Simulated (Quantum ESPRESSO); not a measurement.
# Quick settings and what they miss: ZrBrN (P1, 6 atoms in the cell)

Self-consistent single point.

```xyz
6
Lattice="3.6197 0.0000 0.0000 0.0000 4.1193 0.0000 0.0000 0.0000 9.0224" Properties=species:S:1:pos:R:3 pbc="T T T"
Zr    -0.1047     2.0899     0.8356
Zr     1.7849     0.0188     8.1047
Br     0.0163     0.0167     6.0457
Br     1.8574     2.0134     3.0095
N      0.0065    -0.0487     0.3054
N      1.8692     2.0889     8.7662
```

Level of theory: PBEsol, GBRV 1.5 ultrasoft (PBESOL) pseudopotentials (plane waves; Quantum ESPRESSO 7.5).

Base settings: ecutwfc = 40 Ry; ecutrho = 320 Ry; occupations = fixed; potentials = {Zr: zr_pbesol_v1.uspp.F.UPF, Br: br_pbesol_v1.4.uspp.F.UPF, N: n_pbesol_v1.2.uspp.F.UPF}; K_POINTS = automatic 5 4 2 1 1 1; nbnd = 32; conv_thr = 1e-10 Ry.

Tight run (finer mesh or higher cutoff; not a proven limit): ecutwfc: 40 Ry → 56 Ry; ecutrho: 320 Ry → 448 Ry; conv_thr: 1e-10 Ry → 7.3e-11 Ry; K_POINTS: automatic 5 4 2 1 1 1 → automatic 7 6 3 1 1 1. It gave top of the valence band (on the code's own zero) 5.48 eV; gap on the k-point mesh 2.47 eV; pressure -1.31 GPa; largest force (vector length) 2.305 eV/Å.

Quick runs, as changes from the base:
- A: the base itself
- B: ecutwfc: 40 Ry → 28 Ry; ecutrho: 320 Ry → 224 Ry; K_POINTS: automatic 5 4 2 1 1 1 → automatic 4 4 4 1 1 1
- C: ecutwfc: 40 Ry → 32 Ry; ecutrho: 320 Ry → 256 Ry; K_POINTS: automatic 5 4 2 1 1 1 → automatic 2 2 2 1 1 1
- D: occupations: fixed → smearing; nbnd: 32 → default; K_POINTS: automatic 5 4 2 1 1 1 → automatic 4 4 4 1 1 1; smearing: default → cold; degauss: default → 0.019992 Ry
- E: ecutwfc: 40 Ry → 20 Ry; ecutrho: 320 Ry → 160 Ry; K_POINTS: automatic 5 4 2 1 1 1 → automatic 4 4 4 1 1 1
- F: ecutwfc: 40 Ry → 24 Ry; ecutrho: 320 Ry → 192 Ry; conv_thr: 1e-10 Ry → 7.3e-05 Ry; K_POINTS: automatic 5 4 2 1 1 1 → automatic 3 3 3 1 1 1

Dashes: pressure of F, not trusted under this conv_thr with d or f elements; time of F, under 30 s.

Gaps are read on each run's own mesh, which may miss the band edges.

The count of work is k-points × plane waves × bands × iterations; it is no time. Core times come from one kind of shared machine and are given to one figure; runs under 30 s give none.

The starting cell comes from a database of computed structures (which also holds hypothetical and non-ambient phases and stackings), without a prior relaxation at this level. Its atoms were displaced at random from the sites of space group no. 59. In the base run, forces exceed 1 eV/Å. The shifted mesh does not hold Γ, so a gap read on it misses any band edge there.

```tsv
run	energy less tight (meV/atom)	pressure less tight (GPa)	largest miss in a force vector (eV/Å)	gap on the mesh less tight (eV)	count of work / tight	core time / tight (rough)
A	-0.1	-0.03	0.035	0.284	0.18	0.2
B	61.0	-2.95	0.047	0.414	0.17	0.2
C	-21.0	-1.54	0.592	0.828	0.027	0.1
D	-3.0	-0.09	0.038	0.413	0.31	0.4
E	713.9	-18.16	0.148	0.381	0.10	0.10
F	222.9	–	0.235	0.548	0.035	–
```

Among the runs at the tight run's level, the energy misses run from 0.1 to 713.9 meV/atom.
